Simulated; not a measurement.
Unnamed-code run on TiSi2 (C2, 6 atoms in the cell): self-consistent single point.

Method: PBE, harder PAW files (source: dft) (plane waves; the unnamed code).

The change in words: lattice scaled by 0.98; basis.ecutwfc: 420 eV → 1480 eV; hamiltonian.pseudopotentials: {kind: paw} (the program's default PAW files) → {kind: paw, source: dft}. Reference geometry:
```xyz
6
Lattice="0.0000 4.1299 4.2757 2.3967 0.0000 4.2757 2.3967 4.1299 0.0000" Properties=species:S:1:pos:R:3 pbc="T T T"
Ti     2.3967     4.1299     4.3257
Ti     3.5950     6.1948     6.4135
Si     2.3967     6.9170     4.2757
Si     2.3967     1.3428     4.2757
Si     1.1983     3.4077     2.1378
Si     1.1983     0.7221     2.1378
```

Reference input (self-consistent single point, DFT, PBE, plane waves, default PAW files): basis.ecutwfc = 420 eV; kpoints.mp_grid.grid = 5 5 5; hamiltonian.xc = pbe; hamiltonian.pseudopotentials = {kind: paw} (the program's default PAW files); scf.occupations.method = gaussian; scf.occupations.width = 0.1 eV. This run's input differs from it in these lines:

Input for the unnamed code:
```diff
@@ -3,5 +3,5 @@
   lattice:
-    - [0.000000, 4.129868, 4.275689]
-    - [2.396679, 0.000000, 4.275689]
-    - [2.396679, 4.129868, 0.000000]
+    - [0.000000, 4.047271, 4.190175]
+    - [2.348745, 0.000000, 4.190175]
+    - [2.348745, 4.047271, 0.000000]
   atoms:
@@ -14,3 +14,3 @@
 basis:
-  ecutwfc: 420.0 eV
+  ecutwfc: 1480.0 eV
 kpoints:
@@ -22,2 +22,3 @@
     kind: paw
+    source: dft
 scf:
```

The program printed (abridged):

```
SCF iter   1: F=—  HF=-7547.823465 eV  |F-HF|=—  |Δ(HF+E_count)|=         —  Δρ=9.40e-2  dr2=9.50e0  ethr=3.10e-3  ⟨swp⟩=7.6  Hψ=5545  notcnv=0
all-band conjugate gradients solve this SCF's bands
preconditioner: auto → Kerker (q_TF=auto, 2.432 Å⁻¹)
SCF iter   2: F=—  HF=-7545.666352 eV  |F-HF|=—  |Δ(HF+E_count)|=    2.16e0  Δρ=3.03e-2  dr2=5.01e-1  ethr=3.10e-3  ⟨swp⟩=4.0  Hψ=2613  notcnv=0  defer=52
   [... lines left out ...]
SCF iter   5: F=—  HF=-7545.550895 eV  |F-HF|=—  |Δ(HF+E_count)|=   3.25e-4  Δρ=3.09e-4  dr2=7.99e-5  ethr=3.19e-6  ⟨swp⟩=2.0  Hψ=1668  notcnv=0  defer=52
SCF iter   6: F=—  HF=-7545.551038 eV  |F-HF|=—  |Δ(HF+E_count)|=   1.44e-4  Δρ=6.68e-5  dr2=3.48e-6  ethr=2.00e-7  ⟨swp⟩=2.9  Hψ=1804  notcnv=0  defer=52
SCF iter   7: F=—  HF=-7545.551038 eV  |F-HF|=—  |Δ(HF+E_count)|=   6.04e-7  Δρ=1.21e-5  dr2=1.29e-7  ethr=8.69e-9  ⟨swp⟩=2.9  Hψ=1753  notcnv=0  defer=52
SCF iter   8: F=-7545.551038 eV  HF=-7545.551038 eV  |F-HF|=6.40e-9  |Δ(HF+E_count)|=   2.24e-8  Δρ=2.93e-6  dr2=7.99e-9  ethr=2.50e-10  ⟨swp⟩=13.2  Hψ=4955  notcnv=0
SCF 1 converged in 8 iterations: F = -7545.551038 eV  dr2 = 7.99e-9
Free energy (F): -7545.551038 eV
Internal energy: -7545.538419 eV  (E = F + TS)
E sigma→0 (E₀):  -7545.544729 eV
Entropy (-TS):   -0.012618 eV (-2.103 meV/atom)
Fermi energy:    13.282826 eV
--- Forces (eV/Å), atoms counted from 1 ---
  atom   1  Ti     0.00000000    -0.00000000    -0.87459017
  atom   2  Ti     0.00000000    -0.00000000     0.09440200
  atom   3  Si    -0.00675799    -0.00089763     0.03963113
  atom   4  Si     0.00675799     0.00089763     0.03963113
  atom   5  Si     0.19095119    -0.01041479     0.35046256
  atom   6  Si    -0.19095119     0.01041479     0.35046256
--- Stress (GPa, compression-positive) ---
       10.382242      -0.695982      -0.000000
       -0.695982       8.307395       0.000000
       -0.000000       0.000000      14.256205
  P = ⅓ Tr σ = 10.9819 GPa (109.819 kbar)
  The stress holds the Pulay correction. Without it, at fixed plane waves, as pw.x and ABINIT print it: P = 10.9811 GPa
```

The run converged in 8 iterations. Against the reference run the pressure goes from 0.83 to 10.98 GPa and the largest force goes from 0.731 to 0.875 eV/Å.

The starting cell comes from a database of computed structures (which also holds hypothetical and non-ambient phases and stackings), without a prior relaxation at this level. Its lattice was rescaled by up to half a per cent. One atom was moved a little off its site on purpose. For this run, on top of that: lattice scaled by 0.98. Spin polarisation is off. The unnamed code's pressure includes its estimate of the finite-basis (Pulay) stress.
